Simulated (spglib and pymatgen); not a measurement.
Space group Cmmm (No. 65); a = 5.829 Å, b = 7.945 Å, c = 2.906 Å, α = β = γ = 90.00°

```json
[
 {"atom": "Hg", "site": "2a", "symmetry": "mmm", "x": "0.0000", "y": "0.0000", "z": "0.0000"},
 {"atom": "Pt", "site": "2b", "symmetry": "mmm", "x": "0.0000", "y": "0.5000", "z": "0.0000"},
 {"atom": "Pt", "site": "4f", "symmetry": "..2/m", "x": "0.2500", "y": "0.2500", "z": "0.5000"}
]
```

Question: Describe the stacking of atomic layers parallel to (100) and the surface mesh of an ideal cut.

Answer: Surface mesh 2.906 Å × 7.945 Å, angle 90.0°, area 23.09 Å². The stacking repeats (up to a lateral shift) every 2.914 Å. Layers (atoms within 0.1 Å grouped), per mesh:

```json
[
 {"layer": "1", "height (Å)": "0.00", "atoms": "Pt2", "gap to next (Å)": "1.46"},
 {"layer": "2", "height (Å)": "1.46", "atoms": "Hg Pt", "gap to next (Å)": "1.46"}
]
```

The structure is the DFT-relaxed one (GGA, GGA+U or r2SCAN) of Materials Project entry mp-1066522. (spglib and pymatgen; tolerance 0.01 Å.)
